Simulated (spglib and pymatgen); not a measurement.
Space group R-3m, hexagonal axes (No. 166); a = b = 4.4000 Å, c = 23.9145 Å, α = β = 90.00°, γ = 120.00°

```tsv
atom	site	symmetry	x	y	z
Rb	3a	-3m	0.0000	0.0000	0.0000
Pr	3b	-3m	0.0000	0.0000	0.5000
Se	6c	3m	0.0000	0.0000	0.2344
```

Q: Which lines does a powder of this crystal give with Cu Kα radiation (λ = 1.54184 Å)?

A: Simulated powder pattern, Cu Kα, λ = 1.54184 Å (kinematic, ideal powder, no thermal factors, no anomalous dispersion; the 30 strongest lines at most, above 1 %, up to 2θ = 90°):

```csv
2θ (°),d (Å),I/Imax (%),hkl
11.10,7.972,19,(0003)
22.30,3.986,3.5,(0006)
24.52,3.631,4.7,(0 1 -1 2)
27.76,3.213,100,(1 0 -1 4)
35.28,2.544,9.0,(1 0 -1 7)
38.27,2.352,35,(0 1 -1 8)
41.03,2.200,37,(1 1 -2 0)
42.63,2.121,4.4,(1 1 -2 3)
44.74,2.026,3.7,(1 0 -1 10)
45.52,1.993,5.1,(0 0 0 12)
47.19,1.926,2.9,(1 1 -2 6)
48.19,1.888,5.8,(0 1 -1 11)
50.26,1.815,19,(0 2 -2 4)
55.20,1.664,2.5,(0 2 -2 7)
57.35,1.607,10,(2 0 -2 8)
59.28,1.559,3.1,(0 1 -1 14)
62.93,1.477,11,(1 1 -2 12)
65.10,1.433,2.4,(2 0 -2 11)
66.81,1.400,16,(2 1 -3 4)
67.29,1.391,2.9,(1 0 -1 16)
71.03,1.327,2.3,(2 1 -3 7)
72.91,1.297,10,(1 2 -3 8)
73.33,1.291,4.0,(1 1 -2 15)
74.62,1.272,1.6,(2 0 -2 14)
74.74,1.270,6.2,(3 0 -3 0)
79.89,1.201,2.7,(1 2 -3 11)
81.92,1.176,1.7,(0 2 -2 16)
85.35,1.137,4.0,(1 1 -2 18)
88.88,1.101,2.1,(1 2 -3 14)
88.99,1.100,4.1,(2 2 -4 0)
```

Structure: Materials Project mp-10778, relaxed with DFT. (spglib and pymatgen; tolerance 0.01 Å.)
